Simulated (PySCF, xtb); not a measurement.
Al4Li, SMILES [Al]12[Al]3[Al]4[Al]1[Li-]423 (connectivity only; charge and spin as stated), charge -1, multiplicity 1.

xtb with GFN2-xTB at its own geometry gives an orbital gap of 0.43 eV.

The structure is a stationary point at ωB97X-D3(BJ)/def2-SVPD. A frequency run showed that this geometry is not a minimum.

Problem. What does PBE/def2-TZVPD in PySCF give? (An estimate is asked for; the answer gives what the named calculation found.)

Solution. gap 1.09 eV (levels -0.14 and 0.95 eV).
